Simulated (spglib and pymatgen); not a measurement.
# Sc5Re24: a form to analyse

Space group I-43m (No. 217); a = 9.7157 Å, b = 9.7157 Å, c = 9.7157 Å, α = 90.00°, β = 90.00°, γ = 90.00°

```csv
atom,site,symmetry,x,y,z
Sc,8c,.3m,0.1835,0.1835,0.1835
Sc,2a,-43m,0.0000,0.0000,0.0000
Re,24g,..m,0.1399,0.1399,0.4631
Re,24g,..m,0.0927,0.0927,0.7151
```

### Question
List the spots of the zero-order Laue zone for the beam along [111].

### Answer
one of each Friedel pair, out to 0.50 1/Å (kinematic intensities, thin crystal, no double diffraction; above 0.5 % of the strongest):

```
hkl      g (1/Å)  d (Å)  I (%)
-------  -------  -----  -----
1 0 -1     0.146  6.870    2.2
1 -1 0     0.146  6.870    2.2
0 1 -1     0.146  6.870    2.2
2 -1 -1    0.252  3.966    5.7
1 1 -2     0.252  3.966    5.7
1 -2 1     0.252  3.966    5.7
2 0 -2     0.291  3.435    6.0
2 -2 0     0.291  3.435    6.0
0 2 -2     0.291  3.435    6.0
3 0 -3     0.437  2.290    100
3 -3 0     0.437  2.290    100
0 3 -3     0.437  2.290    100
4 -2 -2    0.504  1.983     21
2 2 -4     0.504  1.983     21
2 -4 2     0.504  1.983     21
```

The structure is the DFT-relaxed one (GGA, GGA+U or r2SCAN) of Materials Project entry mp-11558. Worked out with spglib and pymatgen to 0.01 Å.
